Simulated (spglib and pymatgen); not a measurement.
# Sc6Pb5 in Ibam

Space group Ibam (No. 72); a = 8.961 Å, b = 19.361 Å, c = 6.255 Å, α = 90.00°, β = 90.00°, γ = 90.00°

```tsv
atom	site	symmetry	x	y	z
Sc	8g	.2.	0.0000	0.3050	0.2500
Sc	8j	..m	0.1118	0.1422	0.0000
Sc	8j	..m	0.2342	0.4402	0.0000
Pb	8j	..m	0.3991	0.0755	0.0000
Pb	8j	..m	0.3041	0.2935	0.0000
Pb	4a	222	0.0000	0.0000	0.2500
```

### Question
What layers does a cut along (001) meet, and what is the surface unit cell?

### Answer
Surface mesh 8.961 Å × 19.361 Å, angle 90.0°, area 173.50 Å². The stacking repeats (up to a lateral shift) every 3.128 Å. Layers (atoms within 0.1 Å grouped), per mesh:

```
layer  height (Å)    atoms  gap to next (Å)
-----  ----------  -------  ---------------
1            0.00  Pb2 Sc4             1.56
2            1.56  Pb8 Sc8             1.56
```

The structure is the DFT-relaxed one (GGA, GGA+U or r2SCAN) of Materials Project entry mp-672313. (spglib and pymatgen; tolerance 0.01 Å.)
